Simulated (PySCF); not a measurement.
Gas-phase reaction: Sn(CH3)4 = SnH4 + C4H8 (cis-2-butene)

Method: PySCF energies plus ideal-gas RRHO corrections (1 bar). S°(298 K) at PBE0/def2-TZVP differs from the NASA 1993 table for C4H8 (cis-2-butene) (-6 J/mol/K); whether the harmonic model or the table's entry is off was not settled. † marks an energy on the PBE0/def2-TZVP geometry and frequencies; other levels use their own. CCSD(T) freezes the core. All species are closed-shell singlets. Sn: scalar-relativistic def2 core potential, no spin-orbit coupling. CCSD(T) isn't extrapolated to the basis-set limit. The harmonic model lacks anharmonicity and excited electronic states, which grow with temperature; levels with a mode under 35 cm⁻¹ are left out. Internal rotation in Sn(CH3)4, C4H8 (cis-2-butene) is treated as a harmonic vibration of one conformer, which makes the entropy rough.

| level | ΔE electronic, kJ | ΔH°(298 K), kJ | ΔS°(298 K), J/K | ΔG°(1000 K), kJ |
|---|---|---|---|---|
| BLYP/def2-TZVP† | 151 | 123 | 113 | 19 |
| CCSD(T)/def2-SVP† | 143 | 116 | 113 | 12 |
| HF/def2-TZVP† | 139 | 111 | 113 | 8 |
| PBE/def2-SVP | 149 | 120 | 108 | 22 |
| PBE/def2-TZVP† | 175 | 147 | 113 | 44 |
ΔH° is lowest at HF/def2-TZVP† and highest at PBE/def2-TZVP†. No reference value is set beside these.
